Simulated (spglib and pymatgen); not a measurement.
# SrCe$_{2}$(SF$_{2}$)$_{2}$ structure problem

Consider the following.

```yaml
crystal:
  lattice:
    - [-2.00597, 2.00597, 9.95406]
    - [2.00597, -2.00597, 9.95406]
    - [2.00597, 2.00597, -9.95406]
  atoms:
    - { symbol: Sr, position: [0.50000, 0.50000, 0.00000] }
    - { symbol: Ce, position: [0.84228, 0.84228, 0.00000] }
    - { symbol: Ce, position: [0.15772, 0.15772, 0.00000] }
    - { symbol: S, position: [0.30171, 0.30171, 0.00000] }
    - { symbol: S, position: [0.69829, 0.69829, 0.00000] }
    - { symbol: F, position: [0.92535, 0.42535, 0.50000] }
    - { symbol: F, position: [0.07465, 0.57465, 0.50000] }
    - { symbol: F, position: [0.42535, 0.92535, 0.50000] }
    - { symbol: F, position: [0.57465, 0.07465, 0.50000] }
```

Question: Reduce this cell to its standard setting and name the space group.

Answer: Tetragonal, point group 4/mmm, Pearson symbol tI18; the primitive cell holds 9 atoms. Sites, in one of the equivalent choices of origin:

Space group I4/mmm (No. 139); a = b = 4.012 Å, c = 19.908 Å, α = β = γ = 90.00°

| atom | site | symmetry | x | y | z |
|---|---|---|---|---|---|
| Sr | 2b | 4/mmm | 0.0000 | 0.0000 | 0.5000 |
| Ce | 4e | 4mm | 0.0000 | 0.0000 | 0.1577 |
| S | 4e | 4mm | 0.0000 | 0.0000 | 0.3017 |
| F | 8g | 2mm. | 0.0000 | 0.5000 | 0.0746 |

Coordinates from mp-1218416 of the Materials Project (computed, not measured). By spglib and pymatgen, symprec 0.01 Å.
